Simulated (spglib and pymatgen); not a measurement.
SnGeSe₂: orthorhombic, a = 3.9596 Å, b = 4.6770 Å, c = 11.3708 Å, α = 90.00°, β = 90.00°, γ = 90.00°.

Give the spacings of the planes (-1 2 2) and (223) and the angle between them.

d(-1 2 2) = 1.898 Å, d(223) = 1.404 Å, angle between normals 74.3°; both lie in the zone [2 7 -6].

Compute d for (0 3 -1) and (-2 1 1) and their interplanar angle.

d(0 3 -1) = 1.545 Å, d(-2 1 1) = 1.800 Å, angle between normals 68.9°; both lie in the zone [213].

Compute d for (-1 -2 3) and (1 3 -2) and their interplanar angle.

d(-1 -2 3) = 1.778 Å, d(1 3 -2) = 1.406 Å, angle between normals 163.9°; both lie in the zone [-5 1 -1].

Structure: Materials Project mp-1218835, relaxed with DFT. Analysis: spglib and pymatgen, 0.01 Å.
